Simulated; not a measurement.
Potential energy curve for SeH, doublet.

Computed with: CASSCF(7,5)/cc-pVDZ.

The active space was taken from AVAS on the full valence shells. The lowest solution found at each distance is kept, so the active orbitals can change their character along the curve. Natural occupation numbers of the active orbitals:

| R / Å | occupations |
|---|---|
| 1.17 | 2.00 2.00 1.99 1.00 0.02 |
| 1.24 | 2.00 2.00 1.98 1.00 0.02 |
| 1.32 | 2.00 2.00 1.98 1.00 0.02 |
| 1.37 | 2.00 2.00 1.98 1.00 0.03 |
| 1.42 | 2.00 2.00 1.97 1.00 0.03 |
| 1.47 | 2.00 2.00 1.97 1.00 0.03 |
| 1.51 | 2.00 2.00 1.97 1.00 0.04 |
| 1.54 | 2.00 2.00 1.96 1.00 0.04 |
| 1.63 | 2.00 2.00 1.95 1.00 0.05 |
| 1.70 | 2.00 2.00 1.94 1.00 0.06 |
| 1.81 | 2.00 2.00 1.92 1.00 0.08 |
| 1.96 | 2.00 2.00 1.88 1.00 0.12 |
| 2.23 | 2.00 2.00 1.77 1.00 0.23 |
| 2.46 | 2.00 2.00 1.64 1.00 0.36 |
| 2.63 | 2.00 2.00 1.53 1.00 0.47 |
| 2.91 | 2.00 2.00 1.36 1.00 0.64 |
| 3.23 | 2.00 2.00 1.23 1.00 0.77 |
| 3.63 | 2.00 2.00 1.12 1.00 0.88 |
| 3.97 | 2.00 2.00 1.07 1.00 0.93 |
| 4.44 | 2.00 2.00 1.04 1.00 0.96 |
| 5.26 | 2.00 2.00 1.01 1.00 0.99 |

The scan ran from 1.17 to 5.97 Å; beyond the distances shown full CI changes its symmetry label.
